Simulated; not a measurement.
**BeAg2Se2 (built on the sites of a database entry of BaCu2Se2): the cell at rest**

Wanted: the relaxed cell of BeAg2Se2 (built on the sites of a database entry of BaCu2Se2).

Main program and level: unnamed code; DFT PBEsol, scalar-relativistic, plane waves, PAW.

The structure was built from a prototype and need not be the compound's stable phase.

**1. Set-up**

Symmetry: I4/mmm, No. 139, tetragonal system. The conventional cell has a = 3.494 Å, b = 3.494 Å, c = 11.403 Å, α = 90.00°, β = 90.00°, γ = 90.00°. Nearest to Be lie 8 Se at 2.93 Å. Nearest to Ag lie 4 Se at 2.16 Å. Nearest to Se lie 4 Ag at 2.16 Å. Farther neighbours and most contacts between anions are not listed.

**2. Probe on a coarse mesh**

A quick single point on a coarse mesh tells whether the cell has a gap and how far it is from rest, which sets the k mesh and smearing that follow.

Input file input.yaml:

```yaml
crystal:
  lattice:
    - [-1.74695, 1.74695, 5.70158]
    - [1.74695, -1.74695, 5.70158]
    - [1.74695, 1.74695, -5.70158]
  atoms:
    - { symbol: Be, position: [0.0, 0.0, 0.0] }
    - { symbol: Ag, position: [0.75, 0.25, 0.5] }
    - { symbol: Ag, position: [0.25, 0.75, 0.5] }
    - { symbol: Se, position: [0.3614, 0.3614, 0.0] }
    - { symbol: Se, position: [0.6386, 0.6386, 0.0] }
kpoints:
  mp_grid: { grid: [8, 8, 8] }
hamiltonian:
  xc: pbesol
scf:
  occupations: { method: gaussian, width: 0.1 }
output:
  forces: true
  stress: true
  eigenvalues: true
```

Run with:

```sh
> dft run input.yaml --threads 8 --pin off --max-ram 14336MiB --backend cpu --events-out ev --progress --plain --runs-dir out
```

Numbers of over 12 decimals in the logs are rounded to 6 here.

The program printed:

```text
[...]
k-point 0: bands = [... 32 lower, 14.5497, 16.7599, 17.9864, 17.9864, 18.5738, 19.9330, 21.9329, 23.3163, ... 4 higher]
  k-point 1: bands = [... 32 lower, 15.0994, 15.8680, 16.7793, 18.5902, 19.3682, 20.8501, 21.8741, 22.8821, ... 4 higher]
  k-point 2: bands = [... 32 lower, 14.9957, 15.2267, 15.2384, 17.7300, 18.7681, 21.7150, 21.8895, 22.1039, ... 4 higher]
  k-point 58: bands = [... 32 lower, 14.6361, 15.0348, 18.4110, 18.4197, 19.2065, 19.2065, 21.8099, 21.8099, ... 4 higher]
[key lines of the parts left out:]
SCF converged after 8 iterations
Free energy (F): -25969.144668 eV
Fermi energy:    18.082914 eV
P = ⅓ Tr σ = 117.9958 GPa (1179.958 kbar)
```

Run time: 1.3 s. Hardware: 8 threads of Arm Neoverse V2, shared host; peak memory 0.53 GiB.

This step gave:

```yaml
pressure: 118.0 GPa
volume_per_atom: 13.92 Å³
gap_on_the_k_mesh: 0 eV
```

The coarse mesh shows no gap and a pressure of 118.0 GPa.

**3. Rough relaxation**

The start is far from rest, so a relaxation with loose tolerances brings it close first.

Edit input.yaml of step 2 so:

```diff
@@ -21 +21,6 @@
   eigenvalues: true
+relax:
+  adjacent_minimum: "off"
+  f_tol: 0.05
+  max_steps: 80
+  cell: { stress_tol: 0.5 }
```

The program printed:

```text
[...]
Crystal: 5 atoms, lattice volume = 69.601 Å³
Basis set: ecut = 420 eV, 1363 PW (Γ), FFT grids on a1+a3, a2+a3, a3, exchange–correlation on 48×48×90 points (8 copies of the dense FFT grid, shifted against one another)
Bands: 44, of which v1, the nominal top of the filled ones, is band 36 counted from 1 (35 counted from 0)
Symmetry: 16 space group operations
[...]
cell:  # Å, volume = 96.0715 Å³
    - [-1.847045, 1.847045, 7.040111]
    - [1.847045, -1.847045, 7.040111]
    - [1.847045, 1.847045, -7.040111]
  atoms:
    - { symbol: Be, position: [-6.693568532141926e-19, -6.693568532141923e-19, 0] }
    - { symbol: Ag, position: [0.75, 0.25, 0.5] }
    - { symbol: Ag, position: [0.25, 0.75, 0.5] }
    - { symbol: Se, position: [0.398023, 0.398023, 0] }
    - { symbol: Se, position: [0.601977, 0.601977, 0] }
[key lines of the parts left out:]
SCF converged after 5 iterations
Free energy (F): -25981.122381 eV
Fermi energy:    11.015497 eV
P = ⅓ Tr σ = -0.0994 GPa (-0.994 kbar)
```

Elapsed: 15 s, on 8 threads; peak memory 0.63 GiB; 1.8 min of CPU time.

Relaxation path:

```csv
step,energy less that of the first step (eV),largest force component (eV/Å),pressure (GPa),volume (Å³)
1,0.0000,16.9135,118.00,69.60
2,-8.6774,6.0691,42.95,78.85
3,-10.7395,2.7637,20.57,85.05
4,-11.5857,0.9960,8.15,90.50
5,-11.8420,0.3551,1.34,94.82
6,-11.8800,0.1272,-0.57,95.31
7,-11.8838,0.0179,-0.18,94.83
8*,-11.9578,0.0228,1.17,94.83
9,-11.9755,0.0119,0.55,95.39
10,-11.9775,0.0111,-0.10,96.07
11*,-11.9777,0.0112,-0.10,96.07
```

Relaxation steps marked * repeat the geometry before them on a plane-wave basis chosen anew for their cell, so energy and pressure can jump there.

The run keeps the 16 symmetry operations that it works with, so distortions that break them were not tested.

```csv
cell as run,before,after,change
a (Å),6.214,7.509,+20.8 %
b (Å),6.214,7.509,+20.8 %
c (Å),6.214,7.509,+20.8 %
α (°),147.34,151.52,+2.8 %
β (°),147.34,151.52,+2.8 %
γ (°),46.86,40.71,-13.1 %
volume (Å³/atom),13.92,19.21,+38.0 %
```

The atoms that moved most (Å, as changes of fractional coordinates times the final cell):

```csv
atom,dx,dy,dz,length
Se4,0.000,0.000,0.516,0.516
Se5,0.000,0.000,-0.516,0.516
```

Numbers from this step:

```yaml
pressure: -0.09945 GPa
volume_per_atom: 19.21 Å³
```

In this step the volume went from 13.92 to 19.21 Å³/atom.

**4. Bringing the structure to rest**

Harmonic phonons are second derivatives at a point where the forces vanish, and they are wanted at zero stress, so atoms and cell are relaxed first.

Input file input.yaml:

```yaml
crystal:
  lattice:
    - [-1.8470450319, 1.8470450319, 7.0401112629]
    - [1.8470450319, -1.8470450319, 7.0401112629]
    - [1.8470450319, 1.8470450319, -7.0401112629]
  atoms:
    - { symbol: Be, position: [0.0, 0.0, 0.0] }
    - { symbol: Ag, position: [0.75, 0.25, 0.5] }
    - { symbol: Ag, position: [0.25, 0.75, 0.5] }
    - { symbol: Se, position: [0.3980231713, 0.3980231713, 0.0] }
    - { symbol: Se, position: [0.6019768287, 0.6019768287, 0.0] }
kpoints:
  mp_grid: { grid: [14, 14, 14] }
hamiltonian:
  xc: pbesol
scf:
  occupations: { method: gaussian, width: 0.1 }
output:
  forces: true
  stress: true
  eigenvalues: true
  write_density: true
  write_potential: true
  elf: true
  volumetric_format: npy
relax:
  adjacent_minimum: "off"
  f_tol: 0.005
  max_steps: 80
  cell: { stress_tol: 0.05 }
```

The program printed:

```text
[...]
Crystal: 5 atoms, lattice volume = 96.071 Å³
Basis set: ecut = 420 eV, 1899 PW (Γ), FFT grids on a1−a2, a2, a1+a3, exchange–correlation on 72×108×50 points (8 copies of the dense FFT grid, shifted against one another)
Bands: 44, of which v1, the nominal top of the filled ones, is band 36 counted from 1 (35 counted from 0)
Symmetry: 16 space group operations
[...]
k-points: 244 of 2744
[...]
SCF iter   1: F=—  HF=-25981.124329 eV  |F-HF|=—  |Δ(HF+E_count)|=         —  Δρ=5.28e-3  dr2=4.85e-2  ethr=1.77e-3  ⟨swp⟩=6.1  Hψ=40002  notcnv=0  defer=27
[...]
SCF iter   8: F=-25981.113593 eV  HF=-25981.113593 eV  |F-HF|=2.38e-8  |Δ(HF+E_count)|=   7.39e-8  Δρ=5.91e-6  dr2=3.47e-8  ethr=1.39e-10  ⟨swp⟩=11.3  Hψ=65560  notcnv=0
SCF 1 converged in 8 iterations: F = -25981.113593 eV  dr2 = 3.47e-8
[...]
relax step   1: F+E_penalty+E_count = -25981.11359260 eV  Δ(F+E_penalty+E_count) = +0.000e0 eV  max|allowed force component| = 3.476e-2 eV/Å  Δτ_max = 0.0000 Å  P = -0.075 GPa  Ω = 96.071 Å³  (8 SCF iters, dr2 threshold 1.00e-7 eV, accepted)
Crystal: 5 atoms, lattice volume = 96.082 Å³
[...]
SCF iter   7: F=-25981.113348 eV  HF=-25981.113348 eV  |F-HF|=1.61e-9  |Δ(HF+E_count)|=   1.97e-8  Δρ=2.94e-6  dr2=7.37e-9  ethr=1.05e-10  ⟨swp⟩=7.2  Hψ=57301  notcnv=0
SCF 2 converged in 7 iterations: F = -25981.113348 eV  dr2 = 7.37e-9
relax step   2: F+E_penalty+E_count = -25981.11334795 eV  Δ(F+E_penalty+E_count) = +2.447e-4 eV  max|allowed force component| = 5.198e-2 eV/Å  Δτ_max = 0.0074 Å  P = +0.007 GPa  Ω = 96.082 Å³  energy of the carried Pulay correction = -1.933e-6 eV  (7 SCF iters, dr2 threshold 7.55e-8 eV, rejected (line search))
Crystal: 5 atoms, lattice volume = 96.023 Å³
[...]
SCF iter   9: F=-25981.113787 eV  HF=-25981.113787 eV  |F-HF|=0.00e0  |Δ(HF+E_count)|=  1.46e-11  Δρ=1.46e-7  dr2=1.85e-11  ethr=1.00e-12  ⟨swp⟩=5.6  Hψ=43207  notcnv=0
SCF 3 converged in 9 iterations: F = -25981.113787 eV  dr2 = 1.85e-11
relax step   3: F+E_penalty+E_count = -25981.11378729 eV  Δ(F+E_penalty+E_count) = -1.947e-4 eV  max|allowed force component| = 1.372e-3 eV/Å  Δτ_max = 0.0030 Å  P = +0.002 GPa  Ω = 96.023 Å³  energy of the carried Pulay correction = +8.936e-6 eV  (9 SCF iters, accepted)
[...]
SCF iter   4: F=-25981.113776 eV  HF=-25981.113776 eV  |F-HF|=1.09e-11  |Δ(HF+E_count)|=  6.55e-11  Δρ=1.46e-7  dr2=1.29e-11  ethr=1.00e-12  ⟨swp⟩=5.0  Hψ=42110  notcnv=0
SCF 4 converged in 4 iterations: F = -25981.113776 eV  dr2 = 1.29e-11
relax step   4: F+E_penalty+E_count = -25981.11377643 eV  Δ(F+E_penalty+E_count) = +1.085e-5 eV  max|allowed force component| = 1.372e-3 eV/Å  Δτ_max = 0.0000 Å  P = +0.002 GPa  Ω = 96.023 Å³  stress off target by 9.93e-3 GPa  SCF on the basis re-selected at this cell (its energy is not comparable with the rows above)  (4 SCF iters)
basis re-selected at this cell: Δ(F+E_penalty+E_count) = +1.085e-5 eV, ΔP = +0.000 GPa vs the last step (what re-selecting the basis moved, of the pressure what is left beyond the Pulay correction that the steps carried, after the strain that the cell walked since its last selection, with what the two solves' SCF thresholds leave and, on support functions, any second-order correction that the steps lacked; it is no m [...]
SCF converged after 4 iterations
Free energy (F): -25981.113776 eV
[...]
Internal energy: -25981.104408 eV  (E = F + TS)
E sigma→0 (E₀):  -25981.109092 eV
Entropy (-TS):   -0.009368 eV (-1.874 meV/atom)
Fermi energy:    11.050541 eV
[...]
--- Forces (eV/Å), atoms counted from 1 ---
  atom   1  Be    -0.00000000     0.00000000    -0.00000000
  atom   2  Ag     0.00000000     0.00000000     0.00000000
  atom   3  Ag     0.00000000     0.00000000     0.00000000
  atom   4  Se     0.00000000     0.00000000     0.00137151
  atom   5  Se     0.00000000     0.00000000    -0.00137151
  max |Σ_I F_I| component: 5.90e-17 eV/Å
--- Stress (GPa, compression-positive) ---
       -0.002052       0.000000       0.000000
        0.000000      -0.002052      -0.000000
        0.000000      -0.000000       0.009935
  P = ⅓ Tr σ = 0.0019 GPa (0.019 kbar)
--- Band table (eV; the first three rows and the last of 244) ---
  k-point 0: bands = [... 32 lower, 9.8544, 9.8544, 10.1357, 10.1948, 10.1948, 13.1855, 13.4399, 15.9227, ... 4 higher]
  k-point 1: bands = [... 32 lower, 9.6256, 9.7725, 10.1841, 10.3182, 10.8099, 13.4058, 13.6899, 16.1435, ... 4 higher]
  k-point 2: bands = [... 32 lower, 9.0779, 9.0964, 10.1144, 10.6224, 11.7620, 13.3175, 14.6577, 15.6958, ... 4 higher]
  k-point 243: bands = [... 32 lower, 9.1763, 9.2406, 10.8780, 11.2113, 11.2113, 12.2954, 15.4160, 15.4160, ... 4 higher]
--- Relaxed structure (3 steps of the walk, 2 accepted, 1 SCFs on fresh bases) ---
[...]
cell:  # Å, volume = 96.0227 Å³
    - [-1.845902, 1.845902, 7.045254]
    - [1.845902, -1.845902, 7.045254]
    - [1.845902, 1.845902, -7.045254]
  atoms:
    - { symbol: Be, position: [0, 0, 0] }
    - { symbol: Ag, position: [0.75, 0.250000, 0.5] }
    - { symbol: Ag, position: [0.250000, 0.75, 0.5] }
    - { symbol: Se, position: [0.397813, 0.397813, 0] }
    - { symbol: Se, position: [0.602187, 0.602187, 0] }
```

Run time: 29 s. Hardware: 8 threads; peak memory 1.1 GiB; 3.7 min of CPU time.

Relaxation path:

```csv
step,energy less that of the first step (eV),largest force component (eV/Å),pressure (GPa),volume (Å³)
1,0.0000,0.0348,-0.08,96.07
2,0.0002,0.0520,0.01,96.08
3,-0.0002,0.0014,0.00,96.02
4*,-0.0002,0.0014,0.00,96.02
```

Relaxation steps marked * repeat the geometry before them on a plane-wave basis chosen anew for their cell, so energy and pressure can jump there. Relaxation step 2 was tried and not accepted.

Forces are held to the 16 operations that the run works with; a distortion that breaks them can't arise in this run.

```csv
"conventional cell, symmetrised",before,after,change
a (Å),3.694,3.692,-0.1 %
b (Å),3.694,3.692,-0.1 %
c (Å),14.080,14.091,+0.1 %
volume (Å³/atom),19.21,19.20,-0.1 %
```

The relaxed structure:

```xyz
5
Lattice="-1.8459 1.8459 7.0453 1.8459 -1.8459 7.0453 1.8459 1.8459 -7.0453" Properties=species:S:1:pos:R:3 pbc="T T T"
Be    0.0000    0.0000    0.0000
Ag    0.0000    1.8459    3.5226
Ag    1.8459    0.0000    3.5226
Se    0.0000    0.0000    5.6054
Se    0.0000    0.0000    8.4851
```

Numbers from this step:

- pressure: 0.001944 GPa
- volume per atom: 19.20 Å³

Electrostatic potential energy in the ab plane of the cell as run, not the conventional one, at fractional z = 1.000, with atoms of Be and Se within 0.2 Å of it. With pseudopotentials it is smooth inside the atoms' cores, unlike the true potential.

Ten even steps from '_' (-12 eV) to '@' (15 eV), each cell a mean:
```
____..##@@@@@@@@@@%%####%%@@@@@@@@@@%%++__
______++%%@@@@@@@@@@%%%%%%%%@@@@@@@@@@%%++
**::..==##%%@@@@%%%%%%%%%%%%@@@@@@@@@@@@%%
%%##****##%%@@%%##**##%%%%@@@@@@@@@@@@@@@@
@@@@%%%%%%%%@@%%++::::==##%%@@@@@@@@@@@@@@
@@@@@@@@%%@@@@%%++......::**%%@@@@@@@@@@@@
@@@@@@@@%%@@@@@@##::::==--..++%%@@@@@@@@@@
@@@@@@%%####%%@@%%++..==++--..**%%@@%%%%@@
%%@@@@%%++--==**%%%%--::++++--::##%%%%%%%%
%%%%@@%%==__....++%%##--::====..==%%%%%%##
##%%%%%%++__----..--####--..::..::##%%%%##
%%##%%%%##::::++++::--%%%%++::..::**%%@@%%
%%%%%%%%%%**..==**++..++%%%%##++++##%%@@@@
@@@@%%@@@@%%++..==++--..**@@@@%%%%%%@@@@@@
@@@@@@@@@@@@%%++..::--..==%%@@@@@@@@@@@@@@
@@@@@@@@@@@@@@%%**::____--##@@@@%%%%%%@@@@
@@@@@@@@@@@@@@@@%%##++==++##%%%%%%####%%@@
%%@@@@@@@@@@@@@@%%%%%%%%%%%%@@@@%%**====##
++%%@@@@@@@@@@%%%%%%%%@@@@@@@@@@%%**..__..
__++%%@@@@@@@@@@%%##%%%%@@@@@@@@@@##::____
____++%%@@@@@@@@%%%%##%%%%@@@@@@@@%%**____
```
Columns run along a (7.5 Å; values clipped at the 3rd and 97th percentile), rows up along b (7.5 Å). Atoms in or near the plane, at fractional coordinates: Be at (0.00, 0.00), Se at (0.40, 0.40), Se at (0.60, 0.60).

Valence density in the ab plane of the cell as run, not the conventional one, at fractional z = 1.000, with atoms of Be and Se within 0.2 Å of it. It is the smooth field of the valence electrons, not physical close to the nuclei.

Ten steps, logarithmic in the rise over the least value, from '_' (0 e/Å³) to '@' (35 e/Å³), each cell a mean:
```
____________________......________________
______________________....________________
__________________________________________
______________..........__________________
______________....::::::..________________
________________..::====::..______________
________________..::++##**--..____________
______........____..==%%@@##--..__________
______....::::..__..::++@@@@**::..____....
..____..::------......::++%%##==::..__....
....__....--****==::....::==++==::..____..
......__..::**%%%%++::......::::::..______
__________..--##@@%%==..____........______
____________..==##%%**--..______....______
______________..--****--::..______________
________________..::----::..______________
__________________....::....______________
____________________........______________
__________________..______________________
__________________....____________________
__________________......__________________
```
Columns run along a (7.5 Å), rows up along b (7.5 Å). Atoms in or near the plane, at fractional coordinates: Be at (0.00, 0.00), Se at (0.40, 0.40), Se at (0.60, 0.60).

ELF in the ab plane of the cell as run, not the conventional one, at fractional z = 1.000, with atoms of Be and Se within 0.2 Å of it. It is the smooth field of the valence electrons, not physical close to the nuclei.

Ten even steps from '_' (0.01) to '@' (0.80), each cell a mean:
```
____--++--::....::::::..::....____..--==..
::__::++++====----::::::::......____..--==
++==--++**++******++--::::......______..--
--++**++++++**%%%%%%##++--::......______..
..--++++====++%%@@@@@@%%**--::......______
..--++**++----**@@@@@@%%%%##==::........__
..::++####++----##@@%%++**%%##==::........
..::++%%@@%%**----##@@++::++%%##--::......
..::==##@@@@@@##----##%%--::**%%**--::::..
::::--**@@@@@@@@##--==####++++%%%%++::::..
..::::==%%@@####%%##--==##@@%%@@@@##--::::
::..::::++%%##--==%%##----##@@@@@@%%++::::
......::--##%%++::==%%##----##@@@@%%**--..
........::==####++--##@@##----**%%%%**--..
..........::==##%%####@@@@**----++****==..
____........::==**%%@@@@@@%%++--==++++==::
..______......::--++##@@@@@@##++==++**++--
--..______......::::==**##%%##**++++++++++
==--..____......::::::--==++++++++**==::--
..==--..____........::::::::::----++==____
__..==--..__......::..::..........--++::__
```
Columns run along a (7.5 Å), rows up along b (7.5 Å). Atoms in or near the plane, at fractional coordinates: Be at (0.00, 0.00), Se at (0.40, 0.40), Se at (0.60, 0.60).

In this step the volume went from 19.21 to 19.20 Å³/atom.

**5. Tight relaxation**

Phonons need a cell at rest on their own settings, so the relaxation is repeated with tight tolerances on forces and stress, using the mesh and the filling of the phonon run that follows.

Input file input.yaml:

```yaml
crystal:
  lattice:
    - [-1.8459023866, 1.8459023866, 7.0452542746]
    - [1.8459023866, -1.8459023866, 7.0452542746]
    - [1.8459023866, 1.8459023866, -7.0452542746]
  atoms:
    - { symbol: Be, position: [0.0, 0.0, 0.0] }
    - { symbol: Ag, position: [0.75, 0.25, 0.5] }
    - { symbol: Ag, position: [0.25, 0.75, 0.5] }
    - { symbol: Se, position: [0.3978126033, 0.3978126033, 0.0] }
    - { symbol: Se, position: [0.6021873967, 0.6021873967, 0.0] }
kpoints:
  mp_grid: { grid: [16, 16, 16] }
hamiltonian:
  xc: pbesol
scf:
  occupations: { method: methfessel_paxton, width: 0.2 }
output:
  forces: true
  stress: true
  eigenvalues: true
relax:
  adjacent_minimum: "off"
  f_tol: 0.001
  max_steps: 60
  cell: { stress_tol: 0.01 }
```

The program printed:

```text
[...]
Crystal: 5 atoms, lattice volume = 96.023 Å³
Basis set: ecut = 420 eV, 1899 PW (Γ), FFT grids on a1+a3, a2+a3, a3, exchange–correlation on 50×50×108 points (8 copies of the dense FFT grid, shifted against one another)
Bands: 44, of which v1, the nominal top of the filled ones, is band 36 counted from 1 (35 counted from 0)
Symmetry: 16 space group operations
[...]
cell:  # Å, volume = 96.0208 Å³
    - [-1.845904, 1.845904, 7.045104]
    - [1.845904, -1.845904, 7.045104]
    - [1.845904, 1.845904, -7.045104]
  atoms:
    - { symbol: Be, position: [0, 0, 0] }
    - { symbol: Ag, position: [0.75, 0.250000, 0.500000] }
    - { symbol: Ag, position: [0.250000, 0.75, 0.500000] }
    - { symbol: Se, position: [0.397780, 0.397780, 0] }
    - { symbol: Se, position: [0.602220, 0.602220, 0] }
[key lines of the parts left out:]
SCF converged after 10 iterations
Free energy (F): -25981.108230 eV
Fermi energy:    11.050260 eV
P = ⅓ Tr σ = 0.0018 GPa (0.018 kbar)
```

Elapsed: 31 s, on 8 threads; peak memory 1.3 GiB; 4 min of CPU time.

Little changed from the start: no atom moved by 0.005 Å and no cell edge by 0.1 %.

This step gave:

```yaml
pressure: 0.001819 GPa
```

The largest force component left is 0.65 meV/Å and the pressure is 0.002 GPa, within the tolerances set. The cell now holds 19.20 Å³/atom.

**6. Results**

```json
{
  "space group after relaxation (within 0.01 Å)": "I4/mmm",
  "lattice constant a": "3.692 Å",
  "lattice constant b": "3.692 Å",
  "lattice constant c": "14.090 Å",
  "volume per atom": "19.2 Å³"
}
```

The largest force component left is 0.65 meV/Å and the pressure is 0.002 GPa, within the tolerances set. The cell now holds 19.20 Å³/atom. The relaxation keeps the symmetry of its start, so it says nothing on stability against lower symmetry. The starting cell was built on a prototype and not taken from a measurement, so the phase need not exist.

[Logs are printed without paths, hosts, clocks, repeated set-up lines and the standing remarks that a program may print on its own settings, such as how far it seeks lower states.]

[Hosts, paths, dates, database ids (printed as entryN), source tags and the programs' standing remarks are cut or masked in the printed files.]
